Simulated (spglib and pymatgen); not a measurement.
Space group P2₁/c (No. 14); a = 7.6007 Å, b = 5.6810 Å, c = 7.8506 Å, α = γ = 90.00°, β = 112.93°

| atom | site | symmetry | x | y | z |
|---|---|---|---|---|---|
| Pb | 4e | 1 | 0.0886 | 0.7544 | 0.1171 |
| Pb | 4e | 1 | 0.3877 | 0.2417 | 0.3539 |
| O | 4e | 1 | 0.6313 | 0.1269 | 0.2349 |
| O | 4e | 1 | 0.1905 | 0.0912 | 0.0504 |
| O | 4e | 1 | 0.0663 | 0.9325 | 0.3596 |

**Question.** List all atoms of the conventional cell.

**Answer.** 20 atoms, in fractional coordinates:

```tsv
atom	x	y	z
Pb	0.0886	0.7456	0.6171
Pb	0.0886	0.7544	0.1171
Pb	0.9114	0.2456	0.8829
Pb	0.9114	0.2544	0.3829
Pb	0.3877	0.2417	0.3539
Pb	0.3877	0.2583	0.8539
Pb	0.6123	0.7417	0.1461
Pb	0.6123	0.7583	0.6461
O	0.3687	0.6269	0.2651
O	0.3687	0.8731	0.7651
O	0.6313	0.1269	0.2349
O	0.6313	0.3731	0.7349
O	0.1905	0.0912	0.0504
O	0.1905	0.4088	0.5504
O	0.8095	0.5912	0.4496
O	0.8095	0.9088	0.9496
O	0.0663	0.5675	0.8596
O	0.0663	0.9325	0.3596
O	0.9337	0.0675	0.6404
O	0.9337	0.4325	0.1404
```

Coordinates from mp-20078 of the Materials Project (computed, not measured). Worked out with spglib and pymatgen to 0.01 Å.
